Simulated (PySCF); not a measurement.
Gas-phase reaction: InCH3 + 5 C4H6 (butadiene) = In(CH3)3 + 6 C3H4 (cyclic)

Computed with PySCF and rigid-rotor harmonic-oscillator thermochemistry at 1 bar. † marks an energy on the PBE0/def2-TZVP geometry and frequencies; other levels use their own. MP2 and CCSD(T) freeze the core. All species are closed-shell singlets. B3LYP is the form with VWN-RPA correlation. In: scalar-relativistic def2 core potential, no spin-orbit coupling. Methyl groups turn as free rotors in In(CH3)3. InCH3: computed as isolated molecules; such fragments, hydroxides, amides, oligomers or adducts are transient or little studied in the gas. MP2 isn't extrapolated to the basis-set limit; its ΔH°(298 K) is 978.0 kJ in def2-SVP and 1002.0 kJ in def2-TZVPP. CCSD(T) isn't extrapolated to the basis-set limit. The harmonic model lacks anharmonicity and excited electronic states, which grow with temperature; levels with a mode under 35 cm⁻¹ are left out. Internal rotation in C4H6 (butadiene) is treated as a harmonic vibration of one conformer, which makes the entropy rough. Soft modes under 120 cm⁻¹ make the harmonic entropy rough for In(CH3)3.

```tsv
level	ΔE electronic, kJ	ΔH°(298 K), kJ	ΔS°(298 K), J/K	ΔG°(600 K), kJ
B3LYP/def2-TZVP†	1148	1109	184	999
BLYP/def2-TZVP†	1160	1121	184	1011
CCSD(T)/def2-SVP†	1100	1061	184	951
HF/def2-TZVP†	1191	1152	184	1043
MP2/def2-TZVPP†	1041	1002	184	892
PBE0/def2-SVP†	1035	996	184	887
PBE0/def2-TZVP	1044	1005	184	895
LDA/def2-TZVP†	1044	1004	184	895
ωB97M-V/def2-TZVP†	1047	1008	184	898
ωB97X-V/def2-TZVP†	1014	975	184	865
```
ΔH° is lowest at ωB97X-V/def2-TZVP† and highest at HF/def2-TZVP†. No reference value is set beside these.
